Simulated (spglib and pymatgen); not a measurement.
```cif
data_Ba16Ce6O48Sb8
_chemical_formula_sum 'Ba16 Ce6 Sb8 O48'
_space_group_name_H-M_alt 'I4/mmm'
_space_group_IT_number 139
_space_group_name_Hall '-I 4 2'
_cell_length_a 8.57489
_cell_length_b 8.57489
_cell_length_c 17.23243
_cell_angle_alpha 90.000
_cell_angle_beta 90.000
_cell_angle_gamma 90.000
loop_
_atom_site_label
_atom_site_type_symbol
_atom_site_symmetry_multiplicity
_atom_site_Wyckoff_symbol
_atom_site_fract_x
_atom_site_fract_y
_atom_site_fract_z
_atom_site_occupancy
Ba1 Ba 16 m 0.22960 0.22960 0.11620 1
Ce1 Ce 4 d 0.00000 0.50000 0.25000 1
Ce2 Ce 2 b 0.00000 0.00000 0.50000 1
Sb1 Sb 4 e 0.00000 0.00000 0.25530 1
Sb2 Sb 4 c 0.00000 0.50000 0.00000 1
O1 O 8 j 0.23950 0.50000 0.00000 1
O2 O 4 e 0.00000 0.00000 0.37090 1
O3 O 16 n 0.00000 0.23890 0.25380 1
O4 O 8 g 0.00000 0.50000 0.11980 1
O5 O 8 i 0.00000 0.27250 0.00000 1
O6 O 4 e 0.00000 0.00000 0.14100 1
```

### Question
Decompose the zone-centre vibrations into irreducible representations and say which are IR or Raman active.

### Answer
Point group 4/mmm, 39 atoms in the primitive cell, 117 modes. Γ = 10A1g + 4A2g + 7B1g + 5B2g + 14Eg + 2A1u + 13A2u + 3B1u + 7B2u + 19Eu. Acoustic: A2u + Eu. IR active: 12A2u + 18Eu. Raman active: 10A1g + 7B1g + 5B2g + 14Eg. Silent: 4A2g + 2A1u + 3B1u + 7B2u. (Labels as in phonopy's character tables, standard setting.)

Coordinates from mp-561045 of the Materials Project (computed, not measured). By spglib and pymatgen, symprec 0.01 Å.
